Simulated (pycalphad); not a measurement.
Source of the numbers: pycalphad with the COST 507 light-alloy database (1999); pressure 1 atm. The data set is of 1999 and partly superseded. Amounts are mole fractions of atoms.

### Question
Compare equilibrium and Scheil-Gulliver solidification of Ti-19.47Mn (wt.%).

### Answer
Both start at the liquidus, 1440 °C. In full equilibrium the last liquid goes at 1295 °C (range 145 K), and at 1277 °C the alloy holds bcc. With no diffusion in the solid (Scheil-Gulliver, steps of 4 K) the liquid lasts to an invariant point at 1182 °C (range 258 K), where the last 0.12 of it freezes; the solid then holds bcc 0.95, BETA_TIMN 0.05.

```tsv
last step ahead of the change, T (°C)	liquid left there	liquid composition there (wt.%)	solids forming below it
1440	1.00	19.5 Mn	bcc
1182	0.12	41.3 Mn	bcc + BETA_TIMN
```
Solids once formed stay as they are in this model, so peritectic reactions do not proceed; the changes are located to one step.
